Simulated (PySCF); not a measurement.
Metal–ligand bonds in Zn(F)1–Y. Gas-phase values, no solvent. One relaxed conformer stands for each flexible species; it need not be the lowest. Multiplicities are imposed; where one is given, others were not computed. Strings in code marks are SMILES.

The LUMO from two functionals at the same geometries (PBE-D3(BJ)/def2-SVP), both in PySCF: PBE-D3(BJ)/def2-TZVP and TPSSh-D3(BJ)/def2-TZVP. 

| species | PBE-D3(BJ)/def2-TZVP (eV) |
|---|---|
| Y = Cl | -2.85 |
| Y = F ([Zn(F)2]) | -3.00 |
| Y = Br | -2.86 |
| Y = OH | -2.49 |
| Y = NH2 ([Zn(F)(NH2)]) | -1.96 |
| Y = CH3 ([Zn(F)(CH3)]) | -1.39 |

### Question
What does TPSSh-D3(BJ)/def2-TZVP give for each?

### Answer

- Y = Cl: -2.27
- Y = F ([Zn(F)2]): -2.40
- Y = Br: -2.31
- Y = OH: -1.92
- Y = NH2 ([Zn(F)(NH2)]): -1.43
- Y = CH3 ([Zn(F)(CH3)]): -0.88
Over these rows, drawn at random from the members with no instability flagged (it was tested for open shells, ions and some series alone), PBE minus TPSSh-D3(BJ): mean -0.56 eV, from -0.60 eV to -0.51 eV.
